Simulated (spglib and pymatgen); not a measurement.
## LaAlNi₄ in Cmmm

Space group Cmmm (No. 65); a = 5.1505 Å, b = 8.4488 Å, c = 4.0264 Å, α = β = γ = 90.00°

| atom | site | symmetry | x | y | z |
|---|---|---|---|---|---|
| La | 2b | mmm | 0.0000 | 0.5000 | 0.0000 |
| Al | 2d | mmm | 0.5000 | 0.5000 | 0.5000 |
| Ni | 4i | m2m | 0.0000 | 0.1694 | 0.0000 |
| Ni | 4f | ..2/m | 0.2500 | 0.2500 | 0.5000 |

The cell is strained by -3 % along [111]; perpendicular directions and fractional coordinates are kept.

Task: What space group results, and how do the sites split?

Result: Triclinic, point group -1 (order 2, from 8), Pearson symbol aP6. Sites in one of the equivalent settings:

Space group P-1 (No. 2); a = 4.009 Å, b = 4.820 Å, c = 4.921 Å, α = 63.34°, β = 89.45°, γ = 88.78°

| atom | site | symmetry | x | y | z |
|---|---|---|---|---|---|
| La | 1g | -1 | 0.0000 | 0.5000 | 0.5000 |
| Al | 1d | -1 | 0.5000 | 0.0000 | 0.0000 |
| Ni | 2i | 1 | 0.0000 | 0.1694 | 0.1694 |
| Ni | 1e | -1 | 0.5000 | 0.5000 | 0.0000 |
| Ni | 1f | -1 | 0.5000 | 0.0000 | 0.5000 |

Coordinates from mp-1222929 of the Materials Project (computed, not measured). By spglib and pymatgen, symprec 0.01 Å.
